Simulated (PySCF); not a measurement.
Gas-phase reaction: GaH3.NH3 + 3 GaNH2 = 2 Ga2H6 + 2 N2

Method: PySCF energies plus ideal-gas RRHO corrections (1 bar). † marks an energy on the PBE0/def2-TZVP geometry and frequencies. MP2 and CCSD(T) freeze the core. All species are closed-shell singlets. Ga: all electrons, no relativistic terms. Adducts (GaH3.NH3) have no counterpoise correction, and HF, PBE, BLYP, B3LYP and PBE0 lack dispersion. GaH3.NH3, GaNH2, Ga2H6: computed as isolated molecules; such fragments, hydroxides, amides, oligomers or adducts are transient or little studied in the gas. MP2 isn't extrapolated to the basis-set limit; its ΔH°(298 K) is -55.5 kJ in def2-SVP and -1.9 kJ in def2-TZVPP. CCSD(T) isn't extrapolated to the basis-set limit; its ΔH°(298 K) is -45.1 kJ in def2-SVP and -9.9 kJ in def2-TZVPP. The harmonic model lacks anharmonicity and excited electronic states, which grow with temperature; levels with a mode under 35 cm⁻¹ are left out. Soft modes under 120 cm⁻¹ make the harmonic entropy rough for GaH3.NH3.

ΔH° and ΔS° at 298 K: CCSD(T)/def2-SVP† -45 kJ, -61 J/K; CCSD(T)/def2-TZVPP† -10 kJ, -61 J/K; HF/def2-TZVP† -15 kJ, -61 J/K; MP2/def2-SVP† -56 kJ, -61 J/K.

**Question.** With the heat capacities included, give log10 K (1 bar) at 600, 1000, 1400, 1600, 2500 K from CCSD(T)/def2-SVP†, CCSD(T)/def2-TZVPP†, HF/def2-TZVP†, MP2/def2-SVP†.

**Answer.** 
```json
[
 {"T (K)": "600", "CCSD(T)/def2-SVP†": "0.8", "CCSD(T)/def2-TZVPP†": "-2.3", "HF/def2-TZVP†": "-1.8", "MP2/def2-SVP†": "1.7"},
 {"T (K)": "1000", "CCSD(T)/def2-SVP†": "-0.5", "CCSD(T)/def2-TZVPP†": "-2.3", "HF/def2-TZVP†": "-2.1", "MP2/def2-SVP†": "0.0"},
 {"T (K)": "1400", "CCSD(T)/def2-SVP†": "-0.8", "CCSD(T)/def2-TZVPP†": "-2.2", "HF/def2-TZVP†": "-2.0", "MP2/def2-SVP†": "-0.5"},
 {"T (K)": "1600", "CCSD(T)/def2-SVP†": "-0.9", "CCSD(T)/def2-TZVPP†": "-2.0", "HF/def2-TZVP†": "-1.9", "MP2/def2-SVP†": "-0.6"},
 {"T (K)": "2500", "CCSD(T)/def2-SVP†": "-0.9", "CCSD(T)/def2-TZVPP†": "-1.6", "HF/def2-TZVP†": "-1.5", "MP2/def2-SVP†": "-0.6"}
]
```
